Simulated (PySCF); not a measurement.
Precursor series Mo Cl-CH3. All species are isolated molecules in the gas phase. One relaxed conformer stands for each flexible species; it need not be the lowest.

Calculation: PBE-D3(BJ)/def2-TZVP // PBE-D3(BJ)/def2-SVP (PySCF). All candidates: neutral, multiplicity 1. 

```yaml
HOMO: -6.80 eV
HOMO–LUMO gap: 0.93 eV
dipole_moment: 1.79 D
```

Q: Which member has these values?
A. [Mo(Cl)(CH3)5]
B. [Mo(Cl)5(CH3)]
C. [Mo(CH3)6]
D. [Mo(Cl)3(CH3)3]

A: B, [Mo(Cl)5(CH3)]. The others give [Mo(Cl)(CH3)5]: -6.36 eV, 2.47 eV, 1.66 D; [Mo(CH3)6]: -5.86 eV, 2.83 eV, 1.49 D; [Mo(Cl)3(CH3)3]: -6.71 eV, 1.60 eV, 2.51 D
